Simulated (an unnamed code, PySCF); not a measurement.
This singlet lies 0.92 eV below the relaxed triplet at the level frozen-core CCSD(T)/aug-cc-pVDZ // PBE0-D3(BJ)/def2-TZVPD (unnamed code).

```xyz
5

O     -1.5554     0.9288     0.0234
C     -0.7081     0.0507     0.0668
Al     1.2608     0.1258     0.8541
F      2.0755    -0.1216    -0.6484
H     -1.0728    -0.9836    -0.2959
```

Charge -1, multiplicity 1.

Give the Mulliken and meta-Löwdin atomic charges from PBE0-D3(BJ)/def2-TZVPD (PySCF).


```tsv
atom	Mulliken (e)	meta-Löwdin (e)
O1	-0.48	-0.46
C2	0.08	0.01
Al3	-0.33	0.10
F4	-0.44	-0.62
H5	0.17	-0.03
```
